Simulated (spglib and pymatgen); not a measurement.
Space group I4₁/amd, origin choice 1 (No. 141); a = b = 5.6771 Å, c = 11.5334 Å, α = β = γ = 90.00°

```json
[
 {"atom": "Li", "site": "4b", "symmetry": "-4m2", "x": "0.0000", "y": "0.0000", "z": "0.5000"},
 {"atom": "Y", "site": "4a", "symmetry": "-4m2", "x": "0.0000", "y": "0.0000", "z": "0.0000"},
 {"atom": "Se", "site": "8e", "symmetry": "2mm.", "x": "0.0000", "y": "0.0000", "z": "0.2466"}
]
```

The cell is strained by +2 % along [001]; perpendicular directions and fractional coordinates are kept.

Q: Give the symmetry of the changed crystal and its independent sites.

A: Tetragonal, point group 4/mmm (order 16, from 16), Pearson symbol tI16. (No energy is implied.) Sites in one of the equivalent settings:

Space group I4₁/amd, origin choice 1 (No. 141); a = 5.6771 Å, b = 5.6771 Å, c = 11.7641 Å, α = 90.00°, β = 90.00°, γ = 90.00°

```
atom  site  symmetry       x       y       z
----  ----  --------  ------  ------  ------
Li      4b      -4m2  0.0000  0.0000  0.5000
Y       4a      -4m2  0.0000  0.0000  0.0000
Se      8e      2mm.  0.0000  0.0000  0.2466
```

The structure is the DFT-relaxed one (GGA, GGA+U or r2SCAN) of Materials Project entry mp-37879. (spglib and pymatgen; tolerance 0.01 Å.)
